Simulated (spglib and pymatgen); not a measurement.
## CsBi$_{2}$ structure problem

CsBi₂: cubic, a = 9.7592 Å, b = 9.7592 Å, c = 9.7592 Å, α = 90.00°, β = 90.00°, γ = 90.00°.

**Question.** Compute d for (2 0 -1) and (223) and their interplanar angle.

**Answer.** d(2 0 -1) = 4.364 Å, d(223) = 2.367 Å, angle between normals 83.8°; both lie in the zone [1 -4 2].

**Question.** Give the spacings of the planes (-1 2 1) and (101) and the angle between them.

**Answer.** d(-1 2 1) = 3.984 Å, d(101) = 6.901 Å, angle between normals 90.0°; both lie in the zone [1 1 -1].

**Question.** Compute d for (-2 0 3) and (-2 3 0) and their interplanar angle.

**Answer.** d(-2 0 3) = 2.707 Å, d(-2 3 0) = 2.707 Å, angle between normals 72.1°; both lie in the zone [-3 -2 -2].

Structure: Materials Project mp-23163, relaxed with DFT. Analysis: spglib and pymatgen, 0.01 Å.
